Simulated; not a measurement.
**Screening in SnPHO3 (Cc)**

Wanted: ε∞ of SnPHO3 (Cc) from perturbation theory, a sum over states and the RPA step of G0W0, with cost.

Main program and level: unnamed code; linear response on PBE, plane waves, PAW.

## 1. The structure

Symmetry: Cc, No. 9, monoclinic system. Conventional cell: a = 7.076 Å, b = 12.347 Å, c = 4.682 Å, α = 90.00°, β = 120.93°, γ = 90.00°. Nearest to Sn lie 3 O at 2.17 to 2.24 Å. H has 1 P at 1.41 Å nearest. Nearest to P lie 1 H at 1.41 Å and 3 O at 1.54 to 1.55 Å. Nearest to O lie 1 P at 1.54 Å and 1 Sn at 2.24 Å. Nearest to O lie 1 P at 1.54 Å and 1 Sn at 2.17 Å. Nearest to O lie 1 P at 1.55 Å and 1 Sn at 2.19 Å. Farther neighbours and most contacts between anions are not listed.

Structure file:

```cif
data_structure
_symmetry_space_group_name_H-M 'P 1'
_symmetry_Int_Tables_number 1
_cell_length_a 7.1153
_cell_length_b 7.1153
_cell_length_c 4.6819
_cell_angle_alpha 104.807
_cell_angle_beta 104.807
_cell_angle_gamma 120.368
_cell_volume 175.43
loop_
_atom_site_label
_atom_site_type_symbol
_atom_site_fract_x
_atom_site_fract_y
_atom_site_fract_z
_atom_site_occupancy
Sn1 Sn 0.03463 0.75762 0.94131 1
Sn2 Sn 0.75762 0.03463 0.44131 1
H3 H 0.41254 0.30196 0.89693 1
H4 H 0.30196 0.41254 0.39693 1
P5 P 0.63862 0.36570 0.10893 1
P6 P 0.36570 0.63862 0.60893 1
O7 O 0.76269 0.60704 0.41906 1
O8 O 0.60704 0.76269 0.91906 1
O9 O 0.56563 0.14316 0.17399 1
O10 O 0.14316 0.56563 0.67399 1
O11 O 0.79227 0.39886 0.91665 1
O12 O 0.39886 0.79227 0.41665 1
```

Geometry: measured cell, ions relaxed with PBE. The runs that relaxed it are not among those shown.

## 2. Response to a homogeneous field

ε∞ sets how strongly the crystal screens. Perturbation theory gives it with local fields and without a sum over empty bands.

This step: dielectric response by perturbation theory, PBE, plane waves, PAW; PAW set soft_1.

input.yaml reads:

```yaml
crystal:
  lattice:
    - [3.53785, -6.1734, 0.0]
    - [3.53785, 6.1734, 0.0]
    - [-2.4064519505, 0.0, 4.0161146174]
  atoms:
    - { symbol: Sn, position: [0.0346348397, 0.7576168482, 0.9413116492] }
    - { symbol: Sn, position: [0.7576168482, 0.0346348397, 0.4413116492] }
    - { symbol: H, position: [0.4125363365, 0.3019608886, 0.896928282] }
    - { symbol: H, position: [0.3019608886, 0.4125363365, 0.396928282] }
    - { symbol: P, position: [0.6386177545, 0.3656956079, 0.108934328] }
    - { symbol: P, position: [0.3656956079, 0.6386177545, 0.608934328] }
    - { symbol: O, position: [0.762687513, 0.6070401173, 0.4190579079] }
    - { symbol: O, position: [0.6070401173, 0.762687513, 0.9190579079] }
    - { symbol: O, position: [0.5656347291, 0.1431609431, 0.173991049] }
    - { symbol: O, position: [0.1431609431, 0.5656347291, 0.673991049] }
    - { symbol: O, position: [0.7922713772, 0.3988630448, 0.916646784] }
    - { symbol: O, position: [0.3988630448, 0.7922713772, 0.416646784] }
kpoints:
  mp_grid: { grid: [4, 4, 6] }
hamiltonian:
  xc: pbe
  pseudopotentials: { kind: paw, paw: { folder: soft_1 } }
scf:
  occupations: { method: fixed }
dielectric: {}
```

Command:

```bash
$ dft run input.yaml --threads 2 --pin off --max-ram 92160MiB --backend cuda --events-out ev --progress --plain --runs-dir out --devices 1 --max-vram 13GiB
```

Numbers of over 12 decimals in the logs are rounded to 6 here.

The log of the run:

```text
GPUs: using 1 of 1 available (devices: 1).
Engine: dft, x86_64-unknown-linux-gnu
Pseudopotentials: kind: paw
Pseudopotential: Sn, paw, valence charge 14, recommended cutoff 420 eV (normal), soft_1/Sn.paw
Pseudopotential: H, paw, valence charge 1, recommended cutoff 420 eV (normal), soft_1/H.paw
Pseudopotential: P, paw, valence charge 5, recommended cutoff 420 eV (normal), soft_1/P.paw
Pseudopotential: O, paw, valence charge 6, recommended cutoff 420 eV (normal), soft_1/O.paw
Functional definition: PBE
  parameter kappa = 0.804
  parameter beta = 0.066725
  exchange = pbe_x(kappa = kappa, mu = beta*pi^2/3)
  correlation = pbe_c(beta = beta)
device memory: the entry about to start is reckoned to put 2.5 GiB on a device that reports 44.3 GiB free (of which the cap on the GPU budget leaves the run 13.0 GiB)
GPU FFT provider: cuFFT
GPU libraries: cuBLAS 13.8.2, cuFFT 12.4.0, cuSOLVER 12.3.4
Crystal: 12 atoms, lattice volume = 175.428 Å³
Basis set: ecut = 420 eV, 3423 PW (Γ), exchange–correlation on 96×96×64 points (8 copies of the dense FFT grid, shifted against one another)
Bands: 50, of which v1, the nominal top of the filled ones, is band 38 counted from 1 (37 counted from 0)
Symmetry: 2 space group operations
k-points: 52 of 96 (irreducible under 1 space group operation, time reversal used)
Non-local potential: Sn, projectors of the file, l = 0: 2, l = 1: 2, l = 2: 2, l = 3: 1
Non-local potential: H, projectors of the file, l = 0: 2, l = 1: 1
Non-local potential: P, projectors of the file, l = 0: 2, l = 1: 2, l = 2: 1
Non-local potential: O, projectors of the file, l = 0: 2, l = 1: 2, l = 2: 1
PAW form: soft (Blöchl's): semilocal exchange-correlation on the pseudo side does not see the compensation charge
PAW one-centre angular grid: Sn, 590 points (default); XC on 64 Gauss nodes
PAW one-centre angular grid: H, 110 points (default); XC on 64 Gauss nodes
PAW one-centre angular grid: P, 110 points (default); XC on 64 Gauss nodes
PAW one-centre angular grid: O, 110 points (default); XC on 64 Gauss nodes
Initial density: superposition of atomic densities (chi_scale 0.1, normalization cell, long waves kept (reshape's long-wave potential 0.29 eV rms))
Initial wavefunctions: pseudopotential atomic-orbital guess
GPU buffer pool allocated for 73728 grid points (all kernels)
GPU transforms: local potential and band sums: pruned to the plane-wave sphere, on 48×48×32
Functional: x = pbe(κ = 0.804, μ = 0.219515), c = pbe(β = 0.066725)
SCF iter   1: F=—  HF=-17002.349150 eV  |F-HF|=—  |Δ(HF+E_count)|=         —  Δρ=7.79e-2  dr2=9.50e0  ethr=3.10e-3  ⟨swp⟩=5.0  Hψ=10182  notcnv=0  defer=472
preconditioner: auto → Resta (q_TF=auto, 2.373 Å⁻¹)  ε∞=2.9  [insulator: Δε(μ)=3.884 eV  Ē_g=17.950 eV  n_scr=42 (ndim 8)  ℏωp=24.4 eV  f_vac=0.044  ε∞_Penn≈2.9]
SCF iter   2: F=—  HF=-16999.953996 eV  |F-HF|=—  |Δ(HF+E_count)|=    2.40e0  Δρ=3.60e-2  dr2=1.68e0  ethr=3.10e-3  ⟨swp⟩=3.0  Hψ=5464  notcnv=0  defer=490
SCF iter   3: F=—  HF=-16999.614592 eV  |F-HF|=—  |Δ(HF+E_count)|=   3.39e-1  Δρ=1.45e-2  dr2=3.40e-1  ethr=2.21e-3  ⟨swp⟩=3.7  Hψ=4372  notcnv=0  defer=520
SCF iter   4: F=—  HF=-16999.559958 eV  |F-HF|=—  |Δ(HF+E_count)|=   5.46e-2  Δρ=3.54e-3  dr2=1.78e-2  ethr=4.48e-4  ⟨swp⟩=2.4  Hψ=4545  notcnv=0  defer=520
SCF iter   5: F=—  HF=-16999.567033 eV  |F-HF|=—  |Δ(HF+E_count)|=   7.08e-3  Δρ=1.06e-3  dr2=1.90e-3  ethr=2.34e-5  ⟨swp⟩=3.0  Hψ=3682  notcnv=0  defer=520
SCF iter   6: F=—  HF=-16999.568816 eV  |F-HF|=—  |Δ(HF+E_count)|=   1.78e-3  Δρ=9.23e-4  dr2=1.29e-3  ethr=2.51e-6  ⟨swp⟩=2.8  Hψ=3990  notcnv=0  defer=519
SCF iter   7: F=—  HF=-16999.568876 eV  |F-HF|=—  |Δ(HF+E_count)|=   6.04e-5  Δρ=1.66e-4  dr2=4.28e-5  ethr=1.70e-6  ⟨swp⟩=2.1  Hψ=3522  notcnv=0  defer=505
SCF iter   8: F=—  HF=-16999.568710 eV  |F-HF|=—  |Δ(HF+E_count)|=   1.66e-4  Δρ=3.51e-5  dr2=2.44e-6  ethr=5.63e-8  ⟨swp⟩=2.9  Hψ=3699  notcnv=0  defer=472
SCF iter   9: F=—  HF=-16999.569075 eV  |F-HF|=—  |Δ(HF+E_count)|=   3.66e-4  Δρ=1.42e-5  dr2=3.20e-7  ethr=3.21e-9  ⟨swp⟩=3.1  Hψ=4741  notcnv=0  defer=423
SCF iter  10: F=—  HF=-16999.569076 eV  |F-HF|=—  |Δ(HF+E_count)|=   2.45e-7  Δρ=1.26e-5  dr2=2.18e-7  ethr=4.21e-10  ⟨swp⟩=2.7  Hψ=4370  notcnv=0  defer=421
SCF iter  11: F=—  HF=-16999.569076 eV  |F-HF|=—  |Δ(HF+E_count)|=   1.64e-8  Δρ=2.14e-6  dr2=8.26e-9  ethr=2.87e-10  ⟨swp⟩=2.0  Hψ=3316  notcnv=0  defer=421
SCF iter  12: F=—  HF=-16999.569076 eV  |F-HF|=—  |Δ(HF+E_count)|=   4.65e-9  Δρ=7.54e-7  dr2=9.04e-10  ethr=1.09e-11  ⟨swp⟩=3.5  Hψ=5457  notcnv=0  defer=420
SCF iter  13: F=—  HF=-16999.569076 eV  |F-HF|=—  |Δ(HF+E_count)|=   1.11e-9  Δρ=2.76e-7  dr2=1.17e-10  ethr=1.19e-12  ⟨swp⟩=2.1  Hψ=3610  notcnv=0  defer=409
SCF iter  14: F=-16999.569076 eV  HF=-16999.569076 eV  |F-HF|=7.28e-12  |Δ(HF+E_count)|=  1.46e-10  Δρ=4.95e-8  dr2=5.85e-12  ethr=1.00e-12  ⟨swp⟩=15.2  Hψ=12509  notcnv=0
SCF 1 converged in 14 iterations: F = -16999.569076 eV  dr2 = 5.85e-12
  greatest PAW one-centre occupation: 0.993 electrons in one spin orbital (limit 2), on the Sn atom at site 1 (counted from 0), in its partial waves of l = 2
the response reads at least the filled bands of the reference SCF and the lowest empty band at each k-point, and that SCF's band table does not vouch for those bands. The notice of the band table in this run's record says why
device memory: the entry about to start is reckoned to put 0.9 GiB on a device that reports 35.2 GiB free (of which the cap on the GPU budget leaves the run 12.9 GiB)
NSCF: frozen V_eff on 1 k-points
device memory: the entry about to start is reckoned to put 0.9 GiB on a device that reports 35.2 GiB free (of which the cap on the GPU budget leaves the run 12.9 GiB)
NSCF: frozen V_eff on 1 k-points
device memory: the entry about to start is reckoned to put 0.9 GiB on a device that reports 35.4 GiB free (of which the cap on the GPU budget leaves the run 12.9 GiB)
NSCF: frozen V_eff on 1 k-points
device memory: the entry about to start is reckoned to put 0.8 GiB on a device that reports 35.4 GiB free (of which the cap on the GPU budget leaves the run 12.9 GiB)
NSCF: frozen V_eff on 1 k-points
device memory: the entry about to start is reckoned to put 0.1 GiB (of the 0.3 GiB reckoned in all, the device holds 0.2 GiB already) on a device that reports 35.2 GiB free (of which the cap on the GPU budget leaves the run 12.9 GiB)
device memory: the entry about to start is reckoned to put 2.1 GiB (of the 2.3 GiB reckoned in all, the device holds 0.2 GiB already) on a device that reports 35.1 GiB free (of which the cap on the GPU budget leaves the run 12.9 GiB)
DFPT response loops at Γ: preconditioner auto → Resta (q_TF=auto, 2.373 Å⁻¹)  ε∞=4.1 (no band partly filled); β = 1.00, the filter's whole step (`scf.mixing.beta` (0.50) is not read by the response loops at its default; to damp them type it under 1.00, their step now; it binds the ground state too); Broyden in place of MSR1
── the response to a field inside a basis, on 4×4×6 k-points: an SCF that follows is theirs, and a resumed run solves both again ──
device memory: the entry about to start is reckoned to put 0.4 GiB on a device that reports 40.2 GiB free (of which the cap on the GPU budget leaves the run 12.8 GiB)
GPU FFT provider: cuFFT
GPU libraries: cuBLAS 13.8.2, cuFFT 12.4.0, cuSOLVER 12.3.4
Bands: 39, of which v1, the nominal top of the filled ones, is band 38 counted from 1 (37 counted from 0)
k-points: 30 of 96 (time reversal used)
Initial density: handed on by an earlier stage of this run
Initial wavefunctions: pseudopotential atomic-orbital guess (no wavefunctions were taken with the density)
GPU buffer pool allocated for 73728 grid points (all kernels)
GPU transforms: band sums: pruned to the plane-wave sphere, on 48×48×32
Eigensolver: Dense (30 Hₖ)
SCF iter   1: F=—  HF=-16999.401204 eV  |F-HF|=—  |Δ(HF+E_count)|=         —  Δρ=4.46e-4  dr2=9.98e-5  ethr=1.00e-1
preconditioner: auto → Resta (q_TF=auto, 2.373 Å⁻¹)  ε∞=3.8  [insulator: Δε(μ)=3.596 eV  Ē_g=14.613 eV  n_scr=42 (ndim 8)  ℏωp=24.4 eV  f_vac=0.117  ε∞_Penn≈3.8]
SCF iter   2: F=—  HF=-16999.401312 eV  |F-HF|=—  |Δ(HF+E_count)|=   1.08e-4  Δρ=2.35e-4  dr2=3.09e-5  ethr=1.31e-7
SCF iter   3: F=—  HF=-16999.401362 eV  |F-HF|=—  |Δ(HF+E_count)|=   5.02e-5  Δρ=6.75e-5  dr2=4.37e-6  ethr=4.06e-8
SCF iter   4: F=—  HF=-16999.401362 eV  |F-HF|=—  |Δ(HF+E_count)|=   8.87e-9  Δρ=1.20e-5  dr2=2.79e-7  ethr=5.74e-9
SCF iter   5: F=-16999.401363 eV  HF=-16999.401363 eV  |F-HF|=1.58e-8  |Δ(HF+E_count)|=   1.93e-7  Δρ=5.02e-6  dr2=4.14e-8  ethr=3.68e-10
SCF 1 converged in 5 iterations: F = -16999.401363 eV  dr2 = 4.14e-8
device memory: the entry about to start is reckoned to put 0.1 GiB (of the 0.2 GiB reckoned in all, the device holds 0.1 GiB already) on a device that reports 47.2 GiB free (of which the cap on the GPU budget leaves the run 12.8 GiB)
device memory: the entry about to start is reckoned to put 2.3 GiB on a device that reports 46.5 GiB free (of which the cap on the GPU budget leaves the run 12.7 GiB)
DFPT response loops at Γ: mixed as the last ones told, above
SCF converged after 14 iterations
Free energy (F): -16999.569076 eV
Harris-Foulkes:  -16999.569076 eV  (|F-HF|=7.28e-12)
Internal energy: -16999.569076 eV  (E = F + TS)
E sigma→0 (E₀):  -16999.569076 eV
Fermi energy:    4.550711 eV
--- Per-component energies (eV) ---
  E_band       = -466.141425
  E_kinetic    = 1532.882288
  E_local      = -6093.800947  (includes V_loc(G=0)·N_el)
  E_nonlocal   = 665.669943
  E_hartree    = 2604.364449
  E_xc         = -848.725343
  E_vxc        = -857.806081  (∫ρ·V_xc dr)
  E_paw        = -10831.569374  (= ΣΔE_a)
  E_vpaw       = -921.818641  (= ΣTr[D̂ρ^β])
  E_aug_tail   = 0.003085  (compensation charges beyond the density's cutoff)
  E_ewald      = -4028.393175
  E_smearing   = -0.000000  (= −TS)
  E_closure    = -0.000000  (closes the sum)
  Σ components = -16999.569076   (vs F -16999.569076, Δ=0.00e0)
--- Band table (eV; the first three rows and the last of 52) ---
  k-point 0: bands = [... 34 lower, 2.7980, 2.8928, 3.7138, 4.5507, 8.3247, 9.5651, 9.6374, 9.8447, ... 8 higher]
  k-point 1: bands = [... 34 lower, 2.7536, 3.0101, 3.6243, 4.4017, 8.3630, 9.3163, 9.5383, 10.1718, ... 8 higher]
  k-point 2: bands = [... 34 lower, 2.8662, 3.2671, 3.4803, 4.1099, 8.2209, 8.6018, 9.7659, 10.1503, ... 8 higher]
  k-point 51: bands = [... 34 lower, 3.1685, 3.1685, 3.7710, 3.7710, 8.2018, 8.2018, 9.5548, 9.5548, ... 8 higher]
--- Dielectric response (ions clamped): 3 representative field directions + reference, inside a basis on a mesh of 96 k-points (Σ response iterations 21) ---
  ε∞ (high-frequency dielectric tensor):
        3.620725     0.000000    -0.069230
        0.000000     3.585034     0.000000
       -0.069230     0.000000     3.501637
  Born effective charges Z* (e; rows j = field, columns β = displacement):
    site 0:
         2.88778   -0.49356    0.15012
        -0.32488    2.95288   -0.08124
         0.10819   -0.41806    3.03891
    site 1:
         2.88778    0.49356    0.15012
         0.32488    2.95288    0.08124
         0.10819    0.41806    3.03891
    site 2:
        -0.30913    0.07169   -0.02635
         0.00735   -0.31125    0.09854
        -0.01898    0.02124   -0.34975
    site 3:
        -0.30913   -0.07169   -0.02635
        -0.00735   -0.31125   -0.09854
        -0.01898   -0.02124   -0.34975
    site 4:
         3.98067    0.20815   -0.54552
         0.81100    2.67019    0.52495
        -0.57391    0.99311    3.07994
    site 5:
         3.98067   -0.20815   -0.54552
        -0.81100    2.67019   -0.52495
        -0.57391   -0.99311    3.07994
    site 6:
        -1.25211   -0.24998   -0.38574
        -0.27481   -1.57566   -0.32611
        -0.36514   -0.36888   -3.02305
    site 7:
        -1.25211    0.24998   -0.38574
         0.27481   -1.57566    0.32611
        -0.36514    0.36888   -3.02305
    site 8:
        -2.34202   -1.03394    0.33146
        -0.95653   -2.39520    0.66905
         0.12452    0.45422   -1.24410
    site 9:
        -2.34202    1.03394    0.33146
         0.95653   -2.39520   -0.66905
         0.12452   -0.45422   -1.24410
    site 10:
        -2.96518    0.13827    0.47604
        -0.10698   -1.34096   -0.48537
         0.72532   -0.78620   -1.50196
    site 11:
        -2.96518   -0.13827    0.47604
         0.10698   -1.34096    0.48537
         0.72532    0.78620   -1.50196
  Z* charge neutrality: 1.747e-2 e pre-enforcement
  solved inside a basis spanned on kpoints, on 4×4×6 k-points, its susceptibility summed on 8×8×10: ε∞ is read to err by 1.5e-2, Z* by 1.9e-2 e (field_mesh: kpoints solves on kpoints); Z* is corrected for what the basis lacks
```

It took 98 s on 1 × NVIDIA H100 80GB HBM3 (shared by 6 runs) with 2 threads of AMD EPYC 7R13 (Zen 3), shared host; peak memory 2.8 GiB; 2.5 min of CPU time.

Reading the cycles: dr2 is the Hartree energy of the density residual (eV), the measure of convergence; HF is the Harris–Foulkes estimate of the energy, which meets the free energy F at convergence.

Numbers from this step:

- stated error of ε∞: 0.015

One over ε∞ averages 0.28, near the quarter of exact exchange in PBE0.

High-frequency dielectric tensor:

```
 3.62  0.00 -0.07
 0.00  3.59  0.00
-0.07  0.00  3.50
```

Born effective charge (e), principal values of the symmetric part by kind of site:

```tsv
atom	atoms with these values	low	middle	high	mean
Sn1	2	2.50	2.89	3.49	2.96
H3	2	-0.41	-0.30	-0.26	-0.32
P5	2	1.83	3.64	4.27	3.24
O7	2	-3.20	-1.57	-1.09	-1.95
O9	2	-3.51	-1.50	-0.98	-1.99
O11	2	-3.21	-1.89	-0.71	-1.94
```

In full for O11:

```
-2.97  0.14  0.48
-0.11 -1.34 -0.49
 0.73 -0.79 -1.50
```

## 3. Independent-particle spectrum

The independent-particle spectrum shows where the oscillator strength lies, before excitons and local fields.

This step: independent-particle optics on PBE, plane waves, PAW; PAW set soft_1.

Edit input.yaml of step 2 so:

```diff
@@ -25,2 +25,4 @@
   occupations: { method: fixed }
-dielectric: {}
+  n_extra_bands: 120
+output:
+  optics: { e_range: [0, 25], de: 0.1, sigma: 0.2 }
```

The log of the run:

```text
[...]
GPUs: using 1 of 1 available (devices: 1).
[...]
GPU FFT provider: cuFFT
GPU libraries: cuBLAS 13.8.2, cuFFT 12.4.0, cuSOLVER 12.3.4
Crystal: 12 atoms, lattice volume = 175.428 Å³
Basis set: ecut = 420 eV, 3423 PW (Γ)
Bands: 158, of which v1, the nominal top of the filled ones, is band 38 counted from 1 (37 counted from 0)
Symmetry: 2 space group operations
[...]
k-points: 34 of 96 (time reversal used)
[...]
GPU buffer pool allocated for 73728 grid points (all kernels)
[...]
SCF iter   1: F=—  HF=-17002.348567 eV  |F-HF|=—  |Δ(HF+E_count)|=         —  Δρ=7.80e-2  dr2=9.55e0  ethr=3.10e-3  ⟨swp⟩=4.3  Hψ=19349  notcnv=0  defer=3993
[...]
SCF iter  14: F=-16999.569376 eV  HF=-16999.569376 eV  |F-HF|=7.28e-12  |Δ(HF+E_count)|=  2.91e-11  Δρ=6.25e-8  dr2=5.73e-12  ethr=1.00e-12  ⟨swp⟩=17.2  Hψ=53034  notcnv=0
SCF 1 converged in 14 iterations: F = -16999.569376 eV  dr2 = 5.73e-12
[...]
Optics k sum: 0 of 34 k-points
Optics k sum: 2 of 34 k-points
[...]
Optics k sum: 34 of 34 k-points
[...]
SCF converged after 14 iterations
Free energy (F): -16999.569376 eV
[...]
Internal energy: -16999.569376 eV  (E = F + TS)
E sigma→0 (E₀):  -16999.569376 eV
Fermi energy:    4.550728 eV
[...]
--- Band table (eV; the first three rows and the last of 34) ---
  k-point 0: bands = [... 34 lower, 2.7981, 2.8928, 3.7138, 4.5507, 8.3248, 9.5651, 9.6374, 9.8447, ... 116 higher]
  k-point 1: bands = [... 34 lower, 2.7536, 3.0101, 3.6244, 4.4018, 8.3630, 9.3164, 9.5384, 10.1718, ... 116 higher]
  k-point 2: bands = [... 34 lower, 2.8663, 3.2672, 3.4804, 4.1099, 8.2210, 8.6019, 9.7659, 10.1504, ... 116 higher]
  k-point 33: bands = [... 34 lower, 3.1685, 3.1685, 3.7710, 3.7710, 8.2019, 8.2019, 9.5548, 9.5548, ... 116 higher]
```

Run time: 76 s. Hardware: 1 × NVIDIA H100 80GB HBM3 (shared by 6 runs) with 2 threads; peak memory 2.9 GiB; 1.9 min of CPU time.

Numbers from this step:

| Item | Value |
| --- | --- |
| ε∞ without local fields (xx, yy, zz) | 3.944, 3.948, 3.850 |
| electrons in the f-sum (xx, yy, zz) | 58.47, 57.93, 57.95 |
| bands in the explicit sum (the static value is completed to all bands) | 158 |

The sum gives ε∞ = 3.94, 3.95 and 3.85 without local fields.

The ε₂ has structure finer than the step of the table below, so its rows give means over 1 eV, whole bins alone (the curve runs from 0 to 25 eV). Peaks (eV: height): xx 4.8: 5.22, 5.9: 6.11, 10.4: 3.04; yy 4.5: 4.90, 7.2: 3.91, 9.1: 3.10; zz 4.5: 5.33, 6.7: 4.60, 10.3: 2.94, 13.8: 2.18.

Independent particles, no local fields, Gaussian width 0.2 eV. ε₂ against photon energy; means over each step:

```tsv
photon energy (eV)	xx	yy	zz
2	0	0	0
3	0	9.6e-4	9.6e-6
4	0.524	2.29	1.35
5	4.35	3.58	3.63
6	5.31	3.49	3.69
7	3.04	3.56	3.85
8	2.53	2.61	2.58
9	2.55	2.74	2.42
10	2.75	2.52	2.61
11	2.53	2.36	2.38
12	2.07	1.73	1.50
13	1.67	1.69	1.71
14	1.81	1.79	2.09
15	1.63	1.75	1.77
16	1.56	1.41	1.56
17	1.30	1.18	1.27
18	0.992	0.957	1.07
19	0.815	0.784	0.789
20	0.642	0.677	0.695
21	0.542	0.625	0.558
22	0.436	0.513	0.439
23	0.369	0.414	0.370
24	0.430	0.472	0.429
```

The loss function has structure finer than the step of the table below, so its rows give means over 1 eV, whole bins alone (the curve runs from 0 to 25 eV). Peaks (eV: height): xx 20.8: 1.36; yy 21.9: 1.20, 24.4: 0.871; zz 11.8: 0.600, 20.7: 1.36.

Independent particles, no local fields, Gaussian width 0.2 eV. The loss function by photon energy; means over each step:

```tsv
photon energy (eV)	xx	yy	zz
3	0	3.0e-5	0
4	0.00777	0.0394	0.0190
5	0.0870	0.139	0.126
6	0.159	0.156	0.139
7	0.261	0.203	0.220
8	0.299	0.297	0.303
9	0.262	0.265	0.284
10	0.286	0.328	0.295
11	0.360	0.389	0.402
12	0.460	0.501	0.529
13	0.526	0.483	0.398
14	0.477	0.457	0.407
15	0.578	0.556	0.537
16	0.613	0.681	0.631
17	0.770	0.826	0.772
18	0.996	0.983	0.929
19	1.18	1.14	1.19
20	1.32	1.10	1.23
21	1.33	1.14	1.34
22	1.18	1.12	1.20
23	0.865	0.936	0.881
24	0.709	0.763	0.708
```

Independent particles, no local fields, Gaussian width 0.2 eV. Table of ε₁ by photon energy:

```tsv
photon energy (eV)	xx	yy	zz
0	3.91	3.91	3.81
1	3.97	3.98	3.87
2	4.18	4.23	4.09
3	4.67	4.87	4.61
4	6.32	7.74	6.90
5	4.50	3.55	3.48
6	2.32	3.24	3.20
7	1.74	2.59	1.60
8	1.18	1.29	1.37
9	1.84	1.83	1.81
10	1.50	1.16	1.55
11	0.889	0.726	0.592
12	0.476	0.701	0.773
13	0.573	0.766	1.22
14	0.671	0.845	0.798
15	0.334	0.293	0.411
16	0.330	0.279	0.226
17	0.102	0.169	0.177
18	0.0899	0.229	0.113
19	0.173	0.268	0.217
20	0.271	0.425	0.293
21	0.335	0.390	0.321
22	0.422	0.425	0.416
23	0.535	0.508	0.529
24	0.649	0.649	0.661
25	0.682	0.638	0.680
```

[end of part 1 of 2]

[Paths, hosts, dates, memory and timing lines, banners, echoed tables and standing remarks are left out of the program output.]

[Logs are printed without paths, hosts, clocks, repeated set-up lines and the standing remarks that a program may print on its own settings, such as how far it seeks lower states.]

[Runs of the session that timed out or met a known fault of the program may be left out.]

[Cells called generated may have been cut or substituted from an entry of the Crystallography Open Database or the Materials Project.]

[Hosts, paths, dates, database ids (printed as entryN), source tags and the programs' standing remarks are cut or masked in the printed files.]
